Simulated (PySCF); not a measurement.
Gas-phase reaction: 2 GeH3F + 3 GeF2 = 2 GeF4 + 3 GeH2

Computed with PySCF and rigid-rotor harmonic-oscillator thermochemistry at 1 bar. † marks an energy on the PBE0/def2-TZVP geometry and frequencies; other levels use their own. 6-31G* has spherical d functions here. All species are closed-shell singlets. B3LYP is the form with VWN-RPA correlation. Ge: all electrons, no relativistic terms. GeH2: computed as isolated molecules; such fragments, hydroxides, amides, oligomers or adducts are transient or little studied in the gas.

LDA/def2-TZVP† gives ΔH°(298 K) = 456 kJ.

### Question
What do B3LYP/def2-TZVP†, HF/6-31G*, B3LYP/6-31G* give?

### Answer
B3LYP/def2-TZVP†: 435 kJ; HF/6-31G*: 314 kJ; B3LYP/6-31G*: 401 kJ. For scale, ΔH°(298 K) is 456 kJ at this level, 412 kJ at ωB97M-V/def2-TZVP†, and runs from 314 to 793 kJ over the 20 levels computed.
